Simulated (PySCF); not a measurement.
Input for PySCF: R-HF/STO-3G on CH3GeNO (SMILES O=C=[N][GeH3]), a point of a torsion scan.

```python
from pyscf import gto, scf, dft, mp
from pyscf.data.elements import chemcore

mol = gto.M(
    atom='''
    O     3.03608073   -0.04357880    0.09337698
    C     1.88094627   -0.03353104    0.06040531
    N     0.69408237   -0.02720452    0.02263491
    Ge   -1.08702442    0.01121937   -0.00569454
    H    -1.48457222    1.32514556    0.58056126
    H    -1.53743677   -1.14696870    0.82094009
    H    -1.47703156   -0.11990253   -1.44026051
    ''',
    basis='sto-3g',
    charge=0, spin=0, verbose=3, max_memory=1800)
mf = scf.RHF(mol)
mf.conv_tol = 1e-8
mf.max_cycle = 100
mf.kernel()
if not mf.converged:
    mf = mf.newton().run(mf.mo_coeff, mf.mo_occ)
```

Question: What total energy does the run end on?

Answer: -2218.4901 hartree.
